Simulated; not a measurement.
A set of cells, compared by their band gap.

Cell A: a slab of MoS2 (P6₃/mmc) cut along (0001), 6 atoms, hexagonal cell of 3.16 Å (8.6 Å²), symmetry P-3m1 within 0.02 Å, 9.2 Å thick under 16 Å of vacuum, in-plane vectors held at the crystal's; planes from bottom to top: (S | Mo | S) × 2, in two layers with no bond between them; all atoms within 0.5 Å of the crystal's sites, in a cell too small to show a reconstruction; the host is a cell whose start was taken from, or built on, an entry of a structure database, and that this text hasn't matched to a measured one; spin state with PBE: run without spin, k-point mesh 11×11×1.
```
MoS2
1.0
    3.15599     0.00000     0.00000
   -1.57799     2.73317     0.00000
    0.00000     0.00000    24.91728
Mo S
2 4
Direct
  0.00000   0.00000   0.37825
  0.00000   0.00000   0.62175
  0.33333   0.66667   0.44094
  0.66667   0.33333   0.55906
  0.66667   0.33333   0.68464
  0.33333   0.66667   0.31536
```

Cell B: a slab of MoS2 (P6₃/mmc) cut along (0001), 12 atoms, hexagonal cell of 3.16 Å (8.6 Å²), symmetry P-3m1 within 0.02 Å, 21.4 Å thick under 16 Å of vacuum, in-plane vectors held at the crystal's; planes from bottom to top: (S | Mo | S) × 4, in four layers with no bond between them; all atoms within 0.5 Å of the crystal's sites, in a cell too small to show a reconstruction; the host is a cell whose start was taken from, or built on, an entry of a structure database, and that this text hasn't matched to a measured one; spin state with PBE: run without spin, k-point mesh 11×11×1.
```yaml
crystal:
  lattice:
    - [3.15599, 0.00000, 0.00000]
    - [-1.57799, 2.73317, 0.00000]
    - [0.00000, 0.00000, 37.04171]
  atoms:
    - { symbol: Mo, position: [0.00000, 0.00000, 0.25403] }
    - { symbol: Mo, position: [0.00000, 0.00000, 0.41831] }
    - { symbol: S, position: [0.33333, 0.66667, 0.29621] }
    - { symbol: S, position: [0.66667, 0.33333, 0.37612] }
    - { symbol: S, position: [0.66667, 0.33333, 0.46048] }
    - { symbol: S, position: [0.33333, 0.66667, 0.21172] }
    - { symbol: Mo, position: [0.00000, 0.00000, 0.58169] }
    - { symbol: Mo, position: [0.00000, 0.00000, 0.74597] }
    - { symbol: S, position: [0.33333, 0.66667, 0.62388] }
    - { symbol: S, position: [0.66667, 0.33333, 0.70379] }
    - { symbol: S, position: [0.66667, 0.33333, 0.78828] }
    - { symbol: S, position: [0.33333, 0.66667, 0.53952] }
```

Plane-wave PAW calculations with the program, its default PAW set, cutoff 420 eV. The structures are at rest with PBE+D3(BJ), within the held lattices; other levels are single points on them. HSE06 runs on coarser k-point meshes, which give the PBE gaps of the finer ones within 0.03 eV. Neutral cells; Fermi-Dirac smearing of at most 0.05 eV in the solids, energies taken to zero width. The lattices are those relaxed with PBE+D3(BJ), so at other levels the solids can be strained. No structure search was made; lower ones may exist. No Hubbard U is applied. No correction for cell size. The runs are scalar-relativistic, without spin-orbit coupling. A dispersion term ran beside these levels; it doesn't touch the electrons. Gaps are highest filled to lowest empty Kohn-Sham level on the run's k-point mesh, states of defects and surfaces included; edges off the mesh make the true gap smaller, and under 0.08 eV counts as none; a gap is called direct where the least direct separation is within 0.02 eV of it.

Question: What does HSE06 give for the band gap of each cell (eV)?

Answer: 
```csv
cell,HSE06
A,1.73
B,1.51
```

With HSE06 the value of A exceeds that of B by 0.22 eV.
